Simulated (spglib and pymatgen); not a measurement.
# K₂RbSmV₂O₈ structure problem

The cell below is in an arbitrary setting: basis, origin, orientation and order of atoms are not standard.

```xyz
14
Lattice="3.9556 -7.3337 -5.5617 -4.4929 -3.8695 -1.4404 7.8134 6.4674 -2.9709" Properties=species:S:1:pos:R:3 pbc="T T T"
K      2.7257    -6.4445    -5.4983
K     -1.0389    -3.2827    -2.2497
O      2.7924     0.1922    -3.7724
O      6.7079    -3.4518    -6.9465
O      5.4979    -0.5408    -4.1552
O      4.5918    -5.2743    -7.6249
O      0.6511    -8.5449    -6.3092
O      4.0023    -2.7190    -6.5637
O      1.0358    -1.1822    -1.4388
O      4.9085     2.0146    -3.0940
Rb    -1.4030    -6.7983    -4.5942
Sm     0.5259     0.1022    -3.2988
V      5.0917    -4.0067    -6.5021
V      4.4086     0.7470    -4.2168
```

Task: What is the symmetry of this crystal? Give space group, standard cell and sites.

Result: Trigonal, point group -3m, Pearson symbol hP14; the primitive cell holds 14 atoms. Sites, in one of the equivalent choices of origin:

Space group P-3m1 (No. 164); a = b = 6.1020 Å, c = 7.9453 Å, α = β = 90.00°, γ = 120.00°

| atom | site | symmetry | x | y | z |
|---|---|---|---|---|---|
| K | 2d | 3m. | 0.6667 | 0.3333 | 0.2973 |
| Rb | 1a | -3m. | 0.0000 | 0.0000 | 0.0000 |
| Sm | 1b | -3m. | 0.0000 | 0.0000 | 0.5000 |
| V | 2d | 3m. | 0.3333 | 0.6667 | 0.2507 |
| O | 2d | 3m. | 0.3333 | 0.6667 | 0.0383 |
| O | 6i | .m. | 0.1763 | 0.3527 | 0.3267 |

Structure: Materials Project mp-1211767, relaxed with DFT. By spglib and pymatgen, symprec 0.01 Å.
